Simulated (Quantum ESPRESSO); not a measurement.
# Habitual settings against a tight run: YBPd3 (P1, 5 atoms in the cell)

Self-consistent single point.

```
YBPd3
1.0
    4.32504     0.00000     0.00000
    0.00000     4.32504     0.00000
    0.00000     0.00000     4.32504
Y B Pd
1 1 3
Direct
  0.99418   0.00728   0.98816
  0.49982   0.50328   0.51082
  0.00054   0.49425   0.50103
  0.50156   0.99600   0.50336
  0.50390   0.49918   0.99663
```

Method of the run: PBEsol, PSlibrary ultrasoft (PBE) pseudopotentials (plane waves; Quantum ESPRESSO).

Base settings: ecutwfc = 50 Ry; ecutrho = 600 Ry; occupations = smearing; smearing = mp; degauss = 0.0073499 Ry; input_dft = pbesol; K_POINTS = automatic 6 6 6 0 0 0; conv_thr = 1e-10 Ry.

Tight run (finer mesh or higher cutoff; not a proven limit): ecutwfc: 50 Ry → 70 Ry; ecutrho: 600 Ry → 840 Ry; conv_thr: 1e-10 Ry → 7.3e-11 Ry; K_POINTS: automatic 6 6 6 0 0 0 → automatic 9 9 9 0 0 0. It gave Fermi level (on the code's own zero) 13.09 eV; pressure -5.74 GPa; largest force (vector length) 0.535 eV/Å.

Quick runs, as changes from the base:
- A: the base itself
- B: ecutwfc: 50 Ry → 35 Ry; ecutrho: 600 Ry → 420 Ry; smearing: mp → cold; degauss: 0.0073499 Ry → 0.036749 Ry; K_POINTS: automatic 6 6 6 0 0 0 → automatic 8 8 8 0 0 0
- C: input_dft: pbesol → default; conv_thr: 1e-10 Ry → 7.3e-06 Ry; pseudopotentials: {Y: Y.pbe-spn-rrkjus_psl.1.0.0.UPF, B: B.pbe-n-rrkjus_psl.1.0.0.UPF, Pd: Pd.pbe-n-rrkjus_psl.1.0.0.UPF} → {Y: Y.pz-spn-rrkjus_psl.1.0.0.UPF, B: B.pz-n-rrkjus_psl.1.0.0.UPF, Pd: Pd.pz-n-rrkjus_psl.1.0.0.UPF}; K_POINTS: automatic 6 6 6 0 0 0 → automatic 4 4 4 1 1 1 [LDA (PZ)]
- D: ecutwfc: 50 Ry → 30 Ry; ecutrho: 600 Ry → 360 Ry; input_dft: pbesol → default; pseudopotentials: {Y: Y.pbe-spn-rrkjus_psl.1.0.0.UPF, B: B.pbe-n-rrkjus_psl.1.0.0.UPF, Pd: Pd.pbe-n-rrkjus_psl.1.0.0.UPF} → {Y: Y.pz-spn-rrkjus_psl.1.0.0.UPF, B: B.pz-n-rrkjus_psl.1.0.0.UPF, Pd: Pd.pz-n-rrkjus_psl.1.0.0.UPF}; K_POINTS: automatic 6 6 6 0 0 0 → automatic 3 3 3 0 0 0 [LDA (PZ)]
- E: ecutwfc: 50 Ry → 40 Ry; ecutrho: 600 Ry → 480 Ry; conv_thr: 1e-10 Ry → 7.3e-05 Ry; K_POINTS: automatic 6 6 6 0 0 0 → automatic 2 2 2 0 0 0
- F: ecutwfc: 50 Ry → 25 Ry; ecutrho: 600 Ry → 300 Ry; smearing: mp → gauss; degauss: 0.0073499 Ry → 0.0099958 Ry; input_dft: pbesol → default; pseudopotentials: {Y: Y.pbe-spn-rrkjus_psl.1.0.0.UPF, B: B.pbe-n-rrkjus_psl.1.0.0.UPF, Pd: Pd.pbe-n-rrkjus_psl.1.0.0.UPF} → {Y: Y.pz-spn-rrkjus_psl.1.0.0.UPF, B: B.pz-n-rrkjus_psl.1.0.0.UPF, Pd: Pd.pz-n-rrkjus_psl.1.0.0.UPF}; K_POINTS: automatic 6 6 6 0 0 0 → automatic 8 8 8 1 1 1 [LDA (PZ)]

Energies are extrapolated to zero smearing width, which holds to low order in the width alone (under cold and Methfessel-Paxton smearing the free energy itself is taken).

Dashes: energy of C, D, F, another energy zero; pressure of C, E, not trusted under this conv_thr with d or f elements; time of E, under 30 s.

† marks runs with another functional, U, potentials or spin treatment: their distance from the tight run is not a convergence error alone.

The count of work is k-points × plane waves × bands × iterations; it is no time. Core times come from one kind of shared machine and are given to one figure; runs under 30 s give none.

The starting cell comes from a database of computed structures (which also holds hypothetical and non-ambient phases and stackings), without a prior relaxation at this level. Its atoms were displaced at random from the sites of space group no. 221. Spin polarisation is off. In the base run, with a pressure of about -6 GPa the cell is away from its equilibrium volume at this level.

```tsv
run	energy less tight (meV/atom)	pressure less tight (GPa)	largest miss in a force vector (eV/Å)	count of work / tight	core time / tight (rough)
A	4.3	-0.15	0.004	0.19	0.2
B	42.4	-0.31	0.013	0.25	0.2
C†	–	–	0.042	0.030	0.06
D†	–	-5.48	0.103	0.0099	0.03
E	91.2	–	0.170	0.0047	–
F†	–	-30.69	0.026	0.15	0.1
```

Among the runs at the tight run's level, the energy misses run from 4.3 to 91.2 meV/atom.
